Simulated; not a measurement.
Reaction (SMILES): COB(N)N -> [CH2]OB(N)N + H atom (the C-H bond at the site shown breaks; other sites are not compared here)
Each molecule is optimised on its own at B3LYP-D3(BJ)/def2-TZVP, one conformer each, not searched for the lowest. Frequencies are from the program.

Quantity: bond dissociation energy (0 K, with B3LYP-D3(BJ) harmonic zero-point energies), in kcal/mol. Cores are frozen in the correlated levels unless marked. UHF or UKS for open shells. Spin-orbit coupling is left out. No relativistic terms. Basis-set limits of correlation are two-point, X^-3; Hartree-Fock from the larger set.

```csv
level,program,bond dissociation energy (kcal/mol)
revPBE/def2-TZVPD,unnamed code,(withheld)
B3LYP/def2-TZVPD,unnamed code,(withheld)
PBE0/def2-QZVPP,unnamed code,90.4
HSE06-D4/def2-TZVPD,unnamed code + dftd4,90.6
LC-wPBE-D4/def2-TZVPD,unnamed code + dftd4,90.5
SCS-MP2/cc-pVDZ,unnamed code,91.6
"CCSD(T)/CBS(cc-pVTZ,cc-pVQZ)",unnamed code,95.4
```

Complete the blanks.


- revPBE/def2-TZVPD, bond dissociation energy (kcal/mol): 87.8
- B3LYP/def2-TZVPD, bond dissociation energy (kcal/mol): 91.7
